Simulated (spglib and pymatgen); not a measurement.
This cell was written in a non-standard basis with a shifted origin.

```yaml
crystal:
  lattice:
    - [0.00000, 13.01244, 0.00000]
    - [0.00000, 0.00000, 4.32722]
    - [13.01244, 13.01244, 4.32722]
  atoms:
    - { symbol: Er, position: [0.26581, 0.06154, 0.87601] }
    - { symbol: Er, position: [0.96165, 0.40946, 0.52809] }
    - { symbol: Er, position: [0.84515, 0.85121, 0.08634] }
    - { symbol: Er, position: [0.38231, 0.61979, 0.31776] }
    - { symbol: Er, position: [0.11373, 0.23550, 0.20205] }
    - { symbol: Er, position: [0.61373, 0.56154, 0.37601] }
    - { symbol: Er, position: [0.61373, 0.11979, 0.81776] }
    - { symbol: Er, position: [0.11373, 0.73550, 0.70205] }
    - { symbol: Er, position: [0.61373, 0.90946, 0.02809] }
    - { symbol: Er, position: [0.61373, 0.35121, 0.58634] }
    - { symbol: Ge, position: [0.26063, 0.89141, 0.04614] }
    - { symbol: Ge, position: [0.26063, 0.22649, 0.71106] }
    - { symbol: Ge, position: [0.74637, 0.80182, 0.63573] }
    - { symbol: Ge, position: [0.07687, 0.53541, 0.90214] }
    - { symbol: Ge, position: [0.75041, 0.03541, 0.40214] }
    - { symbol: Ge, position: [0.07687, 0.39873, 0.03882] }
    - { symbol: Ge, position: [0.94881, 0.07959, 0.85796] }
    - { symbol: Ge, position: [0.96683, 0.57959, 0.35796] }
    - { symbol: Ge, position: [0.15059, 0.07227, 0.36528] }
    - { symbol: Ge, position: [0.61373, 0.30182, 0.13573] }
    - { symbol: Ge, position: [0.94881, 0.72649, 0.21106] }
    - { symbol: Ge, position: [0.48109, 0.66918, 0.76837] }
    - { symbol: Ge, position: [0.61373, 0.16918, 0.26837] }
    - { symbol: Ge, position: [0.27865, 0.74451, 0.19304] }
    - { symbol: Ge, position: [0.15059, 0.93559, 0.50196] }
    - { symbol: Ge, position: [0.27865, 0.39141, 0.54614] }
    - { symbol: Ge, position: [0.96683, 0.24451, 0.69304] }
    - { symbol: Ge, position: [0.47705, 0.43559, 0.00196] }
    - { symbol: Ge, position: [0.47705, 0.89873, 0.53882] }
    - { symbol: Ge, position: [0.75041, 0.57227, 0.86528] }
    - { symbol: Ir, position: [0.33933, 0.48205, 0.95550] }
    - { symbol: Ir, position: [0.88813, 0.75645, 0.68110] }
    - { symbol: Ir, position: [0.84623, 0.48895, 0.94860] }
    - { symbol: Ir, position: [0.88813, 0.98895, 0.44860] }
    - { symbol: Ir, position: [0.33933, 0.71455, 0.72300] }
    - { symbol: Ir, position: [0.84623, 0.21455, 0.22300] }
    - { symbol: Ir, position: [0.38123, 0.25645, 0.18110] }
    - { symbol: Ir, position: [0.38123, 0.98205, 0.45550] }
```

What is the symmetry of this crystal? Give space group, standard cell and sites.

Tetragonal, point group 4/mmm, Pearson symbol tP38; the primitive cell holds 38 atoms. Sites, in one of the equivalent choices of origin:

Space group P4/mbm (No. 127); a = b = 13.0124 Å, c = 4.3272 Å, α = β = γ = 90.00°

```csv
atom,site,symmetry,x,y,z
Er,2a,4/m..,0.0000,0.0000,0.0000
Er,4h,m.2m,0.3260,0.1740,0.5000
Er,4h,m.2m,0.1157,0.3843,0.5000
Ge,4g,m.2m,0.4337,0.0663,0.0000
Ge,8i,m..,0.1632,0.2001,0.0000
Ge,8j,m..,0.1559,0.0090,0.5000
Ir,8i,m..,0.2466,0.0210,0.0000
```

Coordinates from mp-1203614 of the Materials Project (computed, not measured). Analysis: spglib and pymatgen, 0.01 Å.
